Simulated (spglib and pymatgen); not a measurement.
**SmCd₂: a form to analyse**

```yaml
crystal:
  lattice:
    - [4.99736, 0.00000, 0.00000]
    - [-2.49868, 4.32784, 0.00000]
    - [0.00000, 0.00000, 3.47146]
  atoms:
    - { symbol: Sm, position: [0.00000, 0.00000, 0.00000] }
    - { symbol: Cd, position: [0.33333, 0.66667, 0.50000] }
    - { symbol: Cd, position: [0.66667, 0.33333, 0.50000] }
```

**Question.** Compute the reciprocal basis b1, b2, b3 (a_i·b_j = 2π δ_ij).

**Answer.** rows in 1/Å:
```
1.2573  0.7259  0.0000
0.0000  1.4518  0.0000
0.0000  0.0000  1.8100
```

Zone volume 3.304 Å⁻³.

**Question.** How many irreducible k-points remain of a Γ-centred 6×6×8 mesh, with time reversal?

**Answer.** 35 of 288.

The structure is the DFT-relaxed one (GGA, GGA+U or r2SCAN) of Materials Project entry mp-30495. (spglib and pymatgen; tolerance 0.01 Å.)
